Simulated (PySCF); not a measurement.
Gas-phase reaction: O₃ + 3 N ⇌ 3 NO

Method: PySCF energies (xtb for GFN2) plus ideal-gas RRHO corrections (1 bar). Table values come from the NASA 1993 polynomials. After a fit of one offset per element over all species, the range-separated, M06-2X, PBE0/def2-QZVP and CCSD(T)/def2-TZVPP enthalpies, where run, lie to one side of the table for O₃ (+19 kJ/mol): a fault of the table's entry, another state or a shared error of the levels is possible; this was not checked at source. † marks an energy on the PBE0/def2-TZVP geometry and frequencies; other levels use their own. Open shells (unrestricted): N (multiplicity 4), NO (multiplicity 2); the rest are closed-shell singlets. GFN2 has no spin-polarisation term. Spin-orbit splitting is ignored; it lowers the true energy and changes the entropy of NO. Strong static correlation: O₃.

Levels: a) LDA/def2-TZVP†; b) GFN2-xTB; c) PBE0/def2-SVP†; d) r2SCAN/def2-TZVP†; e) PBE/def2-SVP.

Problem. Order the levels by the distance of their ΔH°(298 K) from the table for this reaction, closest first.

Solution. d (+23 kJ), c (-58 kJ), e (-110 kJ), a (-181 kJ), b (-644 kJ)

The table gives -1286 kJ. The order holds for this reaction alone, and for the 1993 entries, some of which have been revised since.
